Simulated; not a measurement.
Related cells compared by their density of states at the Fermi level.

Cell A: NbRu (CsCl type, Pm-3m), 2 atoms in the cell; this is a cell whose start was taken from, or built on, an entry of a structure database, and that this text hasn't matched to a measured one; spin state with PBE: run without spin, k-point mesh 16×16×16 on the run's own vectors.
```
NbRu
1.0
    3.17491     0.00000     0.00000
    0.00000     3.17491     0.00000
    0.00000     0.00000     3.17491
Nb Ru
1 1
Direct
  0.00000   0.00000   0.00000
  0.50000   0.50000   0.50000
```

Cell B: NbRu (P4/mmm), 2 atoms in the cell; this is a cell whose start was taken from, or built on, an entry of a structure database, and that this text hasn't matched to a measured one; spin state with PBE: run without spin, k-point mesh 16×16×14 on the run's own vectors.
```yaml
crystal:
  lattice:
    - [3.05942, 0.00000, 0.00000]
    - [0.00000, 3.05942, 0.00000]
    - [0.00000, 0.00000, 3.41786]
  atoms:
    - { symbol: Nb, position: [0.00000, 0.00000, 0.00000] }
    - { symbol: Ru, position: [0.50000, 0.50000, 0.50000] }
```

Plane-wave PAW calculations with the program, its default PAW set, cutoff 500 eV. The structures are at rest with PBE; other levels are single points on them. Neutral cells; Fermi-Dirac smearing of at most 0.10 eV in the solids, energies taken to zero width. The lattices are those relaxed with PBE, so at other levels the solids can be strained. The runs are scalar-relativistic, without spin-orbit coupling. A dispersion term ran beside these levels; it doesn't touch the electrons. Both spins, broadened by a Gaussian of 0.2 eV on the run's mesh.

Question: Predict the density of states at the Fermi level (states/eV per atom) of each cell with r2SCAN.

Answer: 
| cell | r2SCAN |
|---|---|
| A | 1.5 |
| B | 1.1 |

With r2SCAN the value of A exceeds that of B by 0.4 states/eV per atom.
